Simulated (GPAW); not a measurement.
# Worked example: self-consistent single point of CdS (R3m, 2 atoms in the cell) in GPAW

Method: PBE, GPAW PAW datasets PBE (gpaw-data 1.0.1) (plane waves; GPAW 25.7.0).

Input:

```python
from ase import Atoms
from ase.units import GPa
from gpaw import GPAW, PW, FermiDirac

atoms = Atoms(['Cd', 'S'],
              cell=[[0.000000, 2.895450, 2.895450],
                    [2.895450, 0.000000, 2.895450],
                    [2.895450, 2.895450, 0.000000]],
              scaled_positions=[[0.004985, 0.004985, 0.004985],
                                [0.250000, 0.250000, 0.250000]],
              pbc=True)

calc = GPAW(mode=PW(600),
            xc='PBE',
            kpts=(5, 5, 5),
            occupations=FermiDirac(0.02),
            nbands=-4,
            convergence={'density': 1e-05, 'bands': -2},
            symmetry={'symmorphic': False, 'tolerance': 0.0005},
            maxiter=100)

atoms.calc = calc

energy = atoms.get_potential_energy()
print('Energy (eV):', round(energy, 6))
forces = atoms.get_forces()
print('Forces (eV/Ang):')
print(forces.round(5))
stress = atoms.get_stress()
print('Stress (GPa, Voigt):', (stress / GPa).round(4))
```

Log, with long lists cut:

```
Input parameters:
  convergence: {bands: -2,
                density: 1e-05}
  kpts: [5 5 5]
  maxiter: 100
  mode: {ecut: 600.0,
         name: pw}
  nbands: -4
  occupations: {fixmagmom: False,
                name: fermi-dirac,
                width: 0.02}
  symmetry: {symmorphic: False,
             tolerance: 0.0005}
  xc: PBE

species:
  Cd:
    name: Cadmium
    Z: 48.0
    valence: 12
    core: 36
    charge: 0.0
    file: Cd.PBE.gz

    # Using partial waves for Cd as LCAO basis

  S:
    name: Sulfur
    Z: 16.0
    valence: 6
    core: 10
    charge: 0.0
    file: S.PBE.gz

    # Using partial waves for S as LCAO basis

Reference energy: -163030.738234  # eV

Spin-paired calculation

Convergence criteria:
 Maximum [total energy] change in last 3 cyles: 0.0005 eV / valence electron
 Maximum integral of absolute [dens]ity change: 1e-05 electrons / valence electron
 Maximum integral of absolute [eigenst]ate change: 4e-08 eV^2 / valence electron
 Maximum number of scf [iter]ations: 100

Symmetries present (total): 6
Symmetries with fractional translations: 0
125 k-points: 5 x 5 x 5 Monkhorst-Pack grid
19 k-points in the irreducible part of the Brillouin zone
       k-points in crystal coordinates                weights
   0:     0.00000000    0.00000000    0.00000000          1/125
   1:     0.20000000    0.00000000   -0.20000000          6/125
   2:     0.20000000    0.00000000    0.00000000          6/125
   [... 7 lines left out ...]
          ...
  18:     0.40000000    0.40000000    0.40000000          2/125

Wave functions: Plane wave expansion
  Cutoff energy: 600.000 eV
  Number of coefficients (min, max): 1606, 1639
  Pulay-stress correction: 0.000000 eV/Ang^3 (de/decut=0.000000)

Occupation numbers: Fermi-Dirac:
  width: 0.0200  # eV

Eigensolver

Densities:
  Coarse grid: 24*24*24 grid
  Fine grid: 48*48*48 grid
  Total Charge: 0.000000

Density mixing:
  Method: separate
  Backend: pulay
  Linear mixing parameter: 0.05
  old densities: 5
  Damping of long wavelength oscillations: 50

Hamiltonian:
  XC and Coulomb potentials evaluated on a 48*48*48 grid
  External potential:
    NoExternalPotential

XC parameters: PBE with 2 nearest neighbor stencil

Number of atoms: 2
Number of atomic orbitals: 13
Number of bands in calculation: 13
Number of valence electrons: 18
Bands to converge: 11

Density initialized from atomic densities
  13 bands from LCAO basis set

Atomic positions and initial magnetic moments

Positions:
   0 Cd     0.028868    0.028868    0.028868    ( 0.0000,  0.0000,  0.0000)
   1 S      1.447725    1.447725    1.447725    ( 0.0000,  0.0000,  0.0000)

Unit cell:
           periodic     x           y           z      points  spacing
  1. axis:    yes    0.000000    2.895450    2.895450    24     0.1393
  2. axis:    yes    2.895450    0.000000    2.895450    24     0.1393
  3. axis:    yes    2.895450    2.895450    0.000000    24     0.1393

  Lengths:   4.094785   4.094785   4.094785
  Angles:   60.000000  60.000000  60.000000

Effective grid spacing dv^(1/3) = 0.1520

     iter     time        total  log10-change:
                         energy   eigst   dens
iter:   1 --:--:--    -6.793141   +0.65
iter:   2 --:--:--    -6.692279   -0.45  -1.12
iter:   3 --:--:--    -6.299311   -0.99  -1.16
iter:   4 --:--:--    -6.295850   -2.45  -1.57
iter:   5 --:--:--    -6.356786   -1.94  -1.56
iter:   6 --:--:--    -6.293334   -2.26  -1.82
iter:   7 --:--:--    -6.293243   -3.73  -2.65
iter:   8 --:--:--    -6.291153c  -3.28  -2.70
iter:   9 --:--:--    -6.291234c  -4.50  -3.18
iter:  10 --:--:--    -6.291229c  -5.28  -3.26
iter:  11 --:--:--    -6.291180c  -5.56  -3.31
iter:  12 --:--:--    -6.291158c  -5.17  -3.39
iter:  13 --:--:--    -6.291158c  -6.36  -4.18
iter:  14 --:--:--    -6.291158c  -7.68c -4.29
iter:  15 --:--:--    -6.291159c  -6.57  -4.30
iter:  16 --:--:--    -6.291158c  -7.14  -4.30
iter:  17 --:--:--    -6.291158c  -8.58c -4.52
iter:  18 --:--:--    -6.291158c  -8.95c -4.59
iter:  19 --:--:--    -6.291158c  -7.71c -4.60
iter:  20 --:--:--    -6.291158c  -9.25c -5.41c

Converged after 20 iterations.

Dipole moment: (-3.264104, -3.264104, -3.264104) |e|*Ang

Energy contributions relative to reference atoms: (reference = -163030.738234)

Kinetic:        +20.824982
Potential:      -18.596125
External:        +0.000000
XC:              -8.661130
Entropy (-ST):   -0.000000
Local:           +0.141115
SIC:             +0.000000
--------------------------
Free energy:     -6.291158
Extrapolated:    -6.291158

Showing only first 2 kpts
 Kpt  Band  Eigenvalues  Occupancy
  0     7      3.85559    2.00000
  0     8      3.85559    2.00000
  0     9      5.01904    0.00000
  0    10     10.31712    0.00000

  1     7      2.29142    2.00000
  1     8      3.31966    2.00000
  1     9      7.64915    0.00000
  1    10      9.97569    0.00000

Fermi level: 4.30298

Gap: 1.163 eV
Transition (v -> c):
  (s=0, k=0, n=8, [0.00, 0.00, 0.00]) -> (s=0, k=0, n=9, [0.00, 0.00, 0.00])
No difference between direct/indirect transitions
Energy (eV): -6.291158

Forces in eV/Ang:
  0 Cd   -0.17815   -0.17815   -0.17815
  1 S     0.17798    0.17798    0.17798

Stress tensor:
    -0.026242    -0.005020    -0.005020
    -0.005020    -0.026242    -0.005020
    -0.005020    -0.005020    -0.026242
Stress (GPa, Voigt): [-4.2044 -4.2044 -4.2044 -0.8042 -0.8042 -0.8042]
```

The run converged in 20 iterations. GPAW prints stress with tension positive.

The starting cell has typed, rounded lattice constants, without a prior relaxation at this level. Its lattice was rescaled by up to half a per cent. One atom was moved a little off its site on purpose. With a pressure of about 4 GPa the cell is away from its equilibrium volume at this level.
